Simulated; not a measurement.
# The 1T-SnTe2 bilayer (AA) under a gate, part 2 of 4

Wanted: Fermi level and gate voltage of the 1T-SnTe2 bilayer (AA) as it is charged.

Plane-wave DFT, PBE-D3(BJ), built-in PAW.

So far. Step 2 (Relaxation): The lattice constant a goes from 3.785 to 4.170 Å.

### 3. Gated layer, added electrons 0, start network

The slab is cut off from its images along the normal. A charged sheet stands for each gate, the layer takes the opposite charge, and a barrier ahead of the sheet keeps electrons from leaking to it. The uncharged case sets the zero; a dense mesh is needed because few carriers fill a small part of the zone.

The cell differs from the one that the last finished run ended in (c 49.605 → 48.686 Å).

The input, input.yaml:

```yaml
crystal:
  lattice:
    - [4.1699288943, 0.0, 0.0]
    - [-2.0849644472, 3.6112643545, 0.0]
    - [0.0, 0.0, 48.6859353519]
  atoms:
    - { symbol: Te, position: [0.6666666667, 0.3333333333, 0.4036073223] }
    - { symbol: Sn, position: [0.0, 0.0, 0.4391702402] }
    - { symbol: Te, position: [0.3333333333, 0.6666666667, 0.476729792] }
    - { symbol: Te, position: [0.6666666667, 0.3333333333, 0.523270208] }
    - { symbol: Sn, position: [0.0, 0.0, 0.5608297598] }
    - { symbol: Te, position: [0.3333333333, 0.6666666667, 0.5963926777] }
  periodic: [true, true, false]
  symmetry: { detect: true }
kpoints:
  mp_grid: { grid: [42, 42, 1] }
  band_path:
    path: [[0, 0, 0], [0.5, 0, 0], [0.33333333, 0.33333333, 0], [0, 0, 0]]
    npoints: 16
hamiltonian:
  xc: pbe
  dispersion: d3bj
scf:
  occupations: { method: fermi_dirac, width: 0.02585 }
  convergence: { dr2_threshold: 1.0e-10 }
output:
  forces: true
  eigenvalues: true
  dos: { projected: true, e_range: [-3, 3], de: 0.01 }
  write_potential: true
  write_density: true
  volumetric_format: npy
  elf: true
external_charges:
  - { charge: 0, barrier: 10, axis: 3, height: 32.536, sigma: 0.25 }
```

Launch:

```console
$ dft run input.yaml --threads 4 --pin off --max-ram 16384MiB --backend cpu --events-out ev --progress --plain --runs-dir out
```

Numbers of over 12 decimals in the logs are rounded to 6 here.

What it wrote:

```text
[...]
Crystal: 6 atoms, lattice volume = 733.148 Å³
Basis set: ecut = 420 eV, 14149 PW (Γ), exchange–correlation on 60×60×720 points (8 copies of the dense FFT grid, shifted against one another)
Bands: 56, of which v1, the nominal top of the filled ones, is band 46 counted from 1 (45 counted from 0)
Symmetry: 6 space group operations
k-points: 169 of 1764 (time reversal used)
[...]
SCF iter   1: F=—  HF=-39970.885829 eV  |F-HF|=—  |Δ(HF+E_count)|=         —  Δρ=1.14e-3  dr2=3.29e-2  ethr=1.77e-3  ⟨swp⟩=18.9  Hψ=66492  notcnv=0  defer=113
[...]
SCF iter   9: F=-39970.876773 eV  HF=-39970.876773 eV  |F-HF|=2.64e-9  |Δ(HF+E_count)|=   1.28e-8  Δρ=9.78e-8  dr2=9.10e-11  ethr=1.00e-12  ⟨swp⟩=27.9  Hψ=84318  notcnv=0
SCF 1 converged in 9 iterations: F = -39970.876773 eV  dr2 = 9.10e-11
[...]
NSCF: frozen V_eff on 49 k-points
WARN: The output density's exchange-correlation potential varies sharply where the density is thin. Do not read a vacuum level from v_tot or v_xc, or from such a field of the output density. On a cell that repeats whose density bears no net charge and no dipole along the vacuum's axis use v_es (v_loc + v_h of the components); under efield.dipole_correction with no amplitude use v_es + v_field, which holds any externa [...]
SCF converged after 9 iterations
Free energy (F): -39970.876773 eV
[...]
Internal energy: -39970.870469 eV  (E = F + TS)
E sigma→0 (E₀):  -39970.873621 eV
Entropy (-TS):   -0.006303 eV (-1.051 meV/atom)
Fermi energy:    -4.899413 eV
[...]
--- Forces (eV/Å), atoms and charges each counted from 1 ---
  atom   1  Te     0.00000000    -0.00000000     0.01586457
  atom   2  Sn    -0.00000000     0.00000000     0.01545235
  atom   3  Te     0.00000000    -0.00000000    -0.02508106
  atom   4  Te     0.00000000     0.00000000     0.02466271
  atom   5  Sn     0.00000000    -0.00000000    -0.01662973
  atom   6  Te    -0.00000000     0.00000000    -0.03024867
  external charge   1     0.00000000     0.00000000     0.01597983
  max |Σ_I F_I| component, the external charges' with the atoms': 1.53e-8 eV/Å
--- Band table (eV; the first three rows and the last of 169) ---
  k-point 0: bands = [... 42 lower, -5.4979, -5.4979, -5.1278, -5.1278, -4.5721, -3.6834, -2.6988, -2.2801, ... 6 higher]
  k-point 1: bands = [... 42 lower, -5.5500, -5.4990, -5.1736, -5.1180, -4.4909, -3.6615, -2.6526, -2.3845, ... 6 higher]
  k-point 2: bands = [... 42 lower, -5.5715, -5.5029, -5.2982, -5.0924, -4.3023, -3.6311, -2.5727, -2.4237, ... 6 higher]
  k-point 168: bands = [... 42 lower, -6.9658, -6.9654, -5.3762, -5.2855, -5.2855, -3.7697, -1.5168, -1.5165, ... 6 higher]
```

Elapsed: 5.7 min, on 4 threads of Arm Neoverse V1, shared host; peak memory 4.4 GiB; 23 min of CPU time.

This step gave:

- energy at zero smearing: -39970.8736 eV
- potential beyond the upper barrier and gate, less the barrier, from the Fermi level: 4.872 eV

Running mean over a fixed 2.6 Å (it still follows the layers) of the planar mean; beyond a gate it holds the 10 eV model barrier. Electron's electrostatic potential energy less the Fermi level against z:

```
z (Å)  electron's electrostatic potential energy less the Fermi level (eV)
    4                                                                 4.93
    5                                                                 4.93
    6                                                                 4.93
    7                                                                 4.93
    8                                                                 4.93
    9                                                                 4.93
   10                                                                 4.93
   11                                                                 4.93
   12                                                                 4.93
   13                                                                 4.93
   14                                                                 4.93
   15                                                                 4.93
   16                                                                 4.92
   17                                                                 4.77
   18                                                                 3.25
   19                                                                 1.26
   20                                                                -1.23
   21                                                                -2.03
   22                                                                -1.68
   23                                                                -1.23
   24                                                               -0.376
   25                                                               -0.651
   26                                                                -1.33
   27                                                                -2.21
   28                                                                -1.55
   29                                                               -0.745
   30                                                                 2.09
   31                                                                 4.00
   32                                                                 7.73
   33                                                                 11.7
   34                                                                 14.7
   35                                                                 14.9
   36                                                                 14.9
   37                                                                 14.9
   38                                                                 14.9
   39                                                                 14.9
   40                                                                 14.9
   41                                                                 14.9
   42                                                                 14.9
   43                                                                 14.9
   44                                                                 14.9
```

The density of states has structure finer than the step of the table below, so its rows give means over 0.2 eV, whole bins alone (the curve runs from -3 to 1.99 eV). Peaks (eV: height): -2.29: 10.8, -2.23: 9.51, -2.01: 11.6, -1.60: 8.22, -1.08: 7.36, -0.41: 13.2, 0.44: 7.93.

Table of density of states by energy, zero at the Fermi level; means over each step:

energy (eV), density of states (states/eV a cell) and a bar:
```
     -2.8        4.4 ###################
     -2.6        4.1 ##################
     -2.4        5.0 ######################
     -2.2        6.8 ##############################
     -2.0        6.8 ##############################
     -1.8        4.1 ##################
     -1.6        4.3 ###################
     -1.4        4.5 ####################
     -1.2        5.0 ######################
     -1.0        3.8 #################
     -0.8        4.1 ##################
     -0.6        2.4 ###########
     -0.4        6.5 #############################
     -0.2        4.0 ##################
      0.0        2.9 #############
      0.2        2.3 ##########
      0.4        4.3 ###################
      0.6        3.6 ################
      0.8        2.4 ###########
      1.0        3.6 ################
      1.2        2.2 ##########
      1.4        0.4 ##
      1.6        0.0
```

Projected DOS per atom over height of the atomic layer and energy from the Fermi level. Layers: Te Sn Te Te Sn Te from below.

Ten even steps from '0' (0.00 states/eV) to '9' (1.74 states/eV), each cell a mean:
```
000000
000000
000000
212212
323323
222222
434434
313313
213312
315513
719917
302203
514415
613316
725527
513315
613316
925529
945549
534435
434434
334433
```
Columns: height of the atomic layer (Å) from 19.6 to 29.0 (not evenly spaced); rows upwards: energy from the Fermi level (eV) from -2.98 to 1.97.

The electronic bands at the labelled points (eV, zero at the Fermi level):

```
  point  band 43  band 44  band 45  band 46  band 47  band 48  band 49  band 50
      Γ    -0.60    -0.60    -0.23    -0.23     0.33     1.22     2.20     2.62
halfway    -1.63    -0.95    -0.45    -0.09     0.30     1.00     2.92     3.32
      M    -2.11    -1.32    -1.10    -0.28    -0.18     0.37     2.73     3.10
halfway    -2.01    -1.65    -1.17    -0.38     0.46     0.60     3.26     3.45
      K    -2.07    -2.07    -0.48    -0.39    -0.39     1.13     3.38     3.38
halfway    -1.51    -1.32    -0.93     0.08     0.72     1.00     3.08     3.16
      Γ    -0.60    -0.60    -0.23    -0.23     0.33     1.22     2.20     2.62
```

ELF in the ca plane at fractional y = 0.000, with atoms of Sn within 0.2 Å of it. It is the smooth field of the valence electrons, not physical close to the nuclei.

Values, 6 rows by 16 columns, each cell a mean:
```
0.00 0.00 0.00 0.00 0.00 0.01 0.06 0.20 0.22 0.17 0.27 0.06 0.05 0.22 0.22 0.18
0.00 0.00 0.00 0.00 0.01 0.11 0.39 0.49 0.36 0.32 0.45 0.31 0.26 0.45 0.34 0.33
0.00 0.00 0.00 0.00 0.02 0.29 0.67 0.62 0.38 0.22 0.58 0.52 0.46 0.60 0.28 0.30
0.00 0.00 0.00 0.00 0.02 0.25 0.63 0.62 0.40 0.25 0.57 0.49 0.43 0.59 0.31 0.32
0.00 0.00 0.00 0.00 0.00 0.06 0.26 0.39 0.33 0.30 0.38 0.22 0.18 0.37 0.32 0.30
0.00 0.00 0.00 0.00 0.00 0.01 0.03 0.17 0.18 0.12 0.25 0.04 0.03 0.20 0.18 0.13
```
Columns run along c (16.0 Å, from fractional 0.26 to 0.59 of the cell), rows up along a (4.2 Å). Atoms in or near the plane, at fractional coordinates: Sn at (0.44, 0.00), Sn at (0.56, 0.00).

Electrostatic potential energy in the ca plane at fractional y = 0.000, with atoms of Sn within 0.2 Å of it. With pseudopotentials it is smooth inside the atoms' cores, unlike the true potential.

Values in eV, 6 rows by 16 columns, each cell a mean:
```
  0   0   0   0   0   0  -1  -4 -15 -12  -7  -1  -1  -4 -14 -13
  0   0   0   0   0   0  -2  -4  -9 -11  -4  -3  -2  -4 -10 -11
  0   0   0   0   0   0  -3  -7  -3  -3  -6  -6  -5  -7  -3  -3
  0   0   0   0   0   0  -3  -6  -4  -4  -6  -5  -4  -6  -4  -4
  0   0   0   0   0   0  -1  -3 -13 -15  -5  -2  -2  -4 -13 -15
  0   0   0   0   0   0  -1  -4 -13  -9  -8  -1  -1  -5 -12 -10
```
Columns run along c (16.0 Å, from fractional 0.26 to 0.59 of the cell; values clipped at the 3rd and 97th percentile), rows up along a (4.2 Å). Atoms in or near the plane, at fractional coordinates: Sn at (0.44, 0.00), Sn at (0.56, 0.00).

Valence density in the ca plane at fractional y = 0.000, with atoms of Sn within 0.2 Å of it. It is the smooth field of the valence electrons, not physical close to the nuclei.

Ten steps, logarithmic in the rise over the least value, from '0' (0 e/Å³) to '9' (14 e/Å³), each cell a mean:
```
00000000000000000000013689742100000001258985
00000000000000000000112466421100000011235653
00000000000000000001112233221111001111122322
00000000000000000011111111111111111111111111
00000000000000000112221111112222111222111111
00000000000000000112221110112222112222111011
00000000000000000012221111111221111222111111
00000000000000000011111222211111111111112221
00000000000000000000112344321110000011224442
00000000000000000000113577631100000001247874
00000000000000000000013799742100000001269985
```
Columns run along c (16.0 Å, from fractional 0.26 to 0.59 of the cell), rows up along a (4.2 Å). Atoms in or near the plane, at fractional coordinates: Sn at (0.44, 0.00), Sn at (0.56, 0.00).

There is no gap.

### 4. Gated layer, added electrons 1×10¹³ per cm², start atoms

input.yaml, the sections that differ from step 3:

```yaml
total_charge: -0.015059
kpoints:
  mp_grid: { grid: [42, 42, 1] }
output:
  forces: true
  eigenvalues: true
  write_potential: true
  write_density: true
  volumetric_format: npy
external_charges:
  - { charge: 0, barrier: 10, axis: 3, height: 32.536, sigma: 0.25 }
  - { charge: 0.015059, axis: 3, height: 34.036, sigma: 0.5 }
# crystal, hamiltonian, scf: as in step 3
```

What it wrote:

```text
[...]
Crystal: 6 atoms, lattice volume = 733.148 Å³
Basis set: ecut = 420 eV, 14149 PW (Γ), exchange–correlation on 60×60×720 points (8 copies of the dense FFT grid, shifted against one another)
Bands: 56, of which v1, the nominal top of the filled ones, is band 46 counted from 1 (45 counted from 0)
Symmetry: 6 space group operations
k-points: 169 of 1764 (time reversal used)
[...]
SCF iter  11: F=-39970.945379 eV  HF=-39970.945379 eV  |F-HF|=4.00e-10  |Δ(HF+E_count)|=   3.26e-9  Δρ=4.62e-8  dr2=1.32e-11  ethr=1.00e-12  ⟨swp⟩=23.0  Hψ=76833  notcnv=0
SCF 1 converged in 11 iterations: F = -39970.945379 eV  dr2 = 1.32e-11
[...]
SCF converged after 11 iterations
Free energy (F): -39970.945379 eV
[...]
Internal energy: -39970.939092 eV  (E = F + TS)
E sigma→0 (E₀):  -39970.942235 eV
Entropy (-TS):   -0.006287 eV (-1.048 meV/atom)
Fermi energy:    -4.558106 eV
[...]
--- Forces (eV/Å), atoms and charges each counted from 1 ---
  atom   1  Te     0.00000000     0.00000000     0.01443205
  atom   2  Sn     0.00000000     0.00000000     0.01550459
  atom   3  Te    -0.00000000    -0.00000000    -0.02953314
  atom   4  Te     0.00000000     0.00000000     0.03741203
  atom   5  Sn     0.00000000    -0.00000000    -0.04001058
  atom   6  Te    -0.00000000     0.00000000    -0.01421584
  external charge   1     0.00000000     0.00000000     0.01777250
  external charge   2     0.00000000     0.00000000    -0.00136158
  max |Σ_I F_I| component, the external charges' with the atoms': 2.37e-8 eV/Å
--- Band table (eV; the first three rows and the last of 169) ---
  k-point 0: bands = [... 42 lower, -5.1620, -5.1620, -4.7888, -4.7888, -4.2414, -3.3487, -2.3619, -1.9422, ... 6 higher]
  k-point 1: bands = [... 42 lower, -5.2142, -5.1631, -4.8350, -4.7790, -4.1595, -3.3266, -2.3156, -2.0467, ... 6 higher]
  k-point 2: bands = [... 42 lower, -5.2393, -5.1669, -4.9600, -4.7534, -3.9699, -3.2954, -2.2358, -2.0864, ... 6 higher]
  k-point 168: bands = [... 42 lower, -6.6356, -6.6289, -5.0407, -4.9533, -4.9480, -3.4357, -1.1908, -1.1815, ... 6 higher]
```

It took 5.6 min on 4 threads; peak memory 4.3 GiB.

This step gave:

| Property | Result |
| --- | --- |
| energy at zero smearing | -39970.9422 eV |
| potential beyond the upper barrier and gate, less the barrier, from the Fermi level | 4.189 eV |

Against the uncharged case this takes +0.68 V.

### 5. Gated layer, added electrons 3×10¹³ per cm², start atoms

Changes to input.yaml since step 4:

```diff
@@ -14,3 +14,3 @@
   symmetry: { detect: true }
-total_charge: -0.015059
+total_charge: -0.045176
 kpoints:
@@ -31,2 +31,2 @@
   - { charge: 0, barrier: 10, axis: 3, height: 32.536, sigma: 0.25 }
-  - { charge: 0.015059, axis: 3, height: 34.036, sigma: 0.5 }
+  - { charge: 0.045176, axis: 3, height: 34.036, sigma: 0.5 }
```

What it wrote:

```text
[...]
Crystal: 6 atoms, lattice volume = 733.148 Å³
Basis set: ecut = 420 eV, 14149 PW (Γ), exchange–correlation on 60×60×720 points (8 copies of the dense FFT grid, shifted against one another)
Bands: 56, of which v1, the nominal top of the filled ones, is band 46 counted from 1 (45 counted from 0)
Symmetry: 6 space group operations
k-points: 169 of 1764 (time reversal used)
[...]
--- Band table (eV; the first three rows and the last of 169) ---
  k-point 0: bands = [... 42 lower, -4.4964, -4.4964, -4.1173, -4.1173, -3.5870, -2.6861, -1.6950, -1.2732, ... 6 higher]
  k-point 1: bands = [... 42 lower, -4.5489, -4.4975, -4.1641, -4.1075, -3.5039, -2.6635, -1.6486, -1.3778, ... 6 higher]
  k-point 2: bands = [... 42 lower, -4.5817, -4.5013, -4.2900, -4.0820, -3.3124, -2.6308, -1.5693, -1.4183, ... 6 higher]
  k-point 168: bands = [... 42 lower, -5.9820, -5.9625, -4.3764, -4.2952, -4.2795, -2.7743, -0.5469, -0.5189, ... 6 higher]
[key lines of the parts left out:]
SCF converged after 10 iterations
Free energy (F): -39971.054199 eV
Fermi energy:    -3.882175 eV
```

The job ended after 5.5 min (4 threads; peak memory 4.3 GiB; 22 min of CPU time).

Against the uncharged case this takes +2.04 V.

### 6. Gated layer, added electrons 6×10¹³ per cm², start atoms

Changes to input.yaml since step 5:

```diff
@@ -14,3 +14,3 @@
   symmetry: { detect: true }
-total_charge: -0.045176
+total_charge: -0.090352
 kpoints:
@@ -31,2 +31,2 @@
   - { charge: 0, barrier: 10, axis: 3, height: 32.536, sigma: 0.25 }
-  - { charge: 0.045176, axis: 3, height: 34.036, sigma: 0.5 }
+  - { charge: 0.090352, axis: 3, height: 34.036, sigma: 0.5 }
```

What it wrote:

```text
[...]
Crystal: 6 atoms, lattice volume = 733.148 Å³
Basis set: ecut = 420 eV, 14149 PW (Γ), exchange–correlation on 60×60×720 points (8 copies of the dense FFT grid, shifted against one another)
Bands: 56, of which v1, the nominal top of the filled ones, is band 46 counted from 1 (45 counted from 0)
Symmetry: 6 space group operations
k-points: 169 of 1764 (time reversal used)
[...]
--- Band table (eV; the first three rows and the last of 169) ---
  k-point 0: bands = [... 42 lower, -3.5151, -3.5151, -3.1283, -3.1283, -2.6258, -1.7116, -0.7138, -0.2889, ... 6 higher]
  k-point 1: bands = [... 42 lower, -3.5683, -3.5164, -3.1762, -3.1186, -2.5407, -1.6881, -0.6675, -0.3938, ... 6 higher]
  k-point 2: bands = [... 42 lower, -3.6139, -3.5204, -3.3034, -3.0933, -2.3466, -1.6528, -0.5901, -0.4350, ... 6 higher]
  k-point 168: bands = [... 42 lower, -5.0201, -4.9814, -3.3991, -3.3262, -3.2956, -1.8010, 0.3963, 0.4538, ... 6 higher]
[key lines of the parts left out:]
SCF converged after 11 iterations
Free energy (F): -39971.147549 eV
Fermi energy:    -2.887196 eV
```

Run time: 5.5 min. Hardware: 4 threads; peak memory 4.3 GiB.

Against the uncharged case this takes +4.03 V.

(Part 2 of 4 ends here.)

[Logs are printed without paths, hosts, clocks, repeated set-up lines and the standing remarks that a program may print on its own settings, such as how far it seeks lower states.]

[Hosts, paths, dates, database ids (printed as entryN), source tags and the programs' standing remarks are cut or masked in the printed files.]

[Maps of the electrostatic potential energy from the program leave out the sawtooth potential of an applied field or a dipole correction, so their vacuum need not be flat; planar profiles and work functions include it.]

[The density of states shown here was stored with 400 of the rows of the run's finer table, so its peaks can read low, often by over a quarter, or be missed, and its means over a window can be off by a tenth or more.]
